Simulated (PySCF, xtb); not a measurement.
C2H4F2Si, SMILES F/C=C\[SiH2]F.

The structure is a stationary point at TPSSh-D3(BJ)/def2-SVP. The structure was generated by enumeration; whether it is a known compound was not checked. One conformer was computed; it need not be the lowest.

Method: IEF-PCM-ωB97X/def2-SVP (PySCF 2.14.0).

The values are the electrostatic part of the solvation free energy, E(continuum) − E(gas) at the gas-phase geometry, in a cavity of scaled van der Waals radii (PySCF's table); cavitation and dispersion terms are not included. In vacuum the orbital gap is 12.02 eV. The dipole moment in vacuum is 1.89 D.

Computed values in water (ε = 78.36), chlorobenzene (ε = 5.70), N,N-dimethylformamide (ε = 37.22):
```tsv
solvent	ε	ΔG(elec) (kcal/mol)	dipole (D)	gap (eV)
water	78.36	-2.9	2.29	12.04
chlorobenzene	5.70	-2.2	2.20	12.03
N,N-dimethylformamide	37.22	-2.8	2.28	12.04
```

For comparison, GFN2-xTB/ALPB(water) (xtb, at the GFN2-xTB geometry, all terms of that model) gives -0.4 kcal/mol.
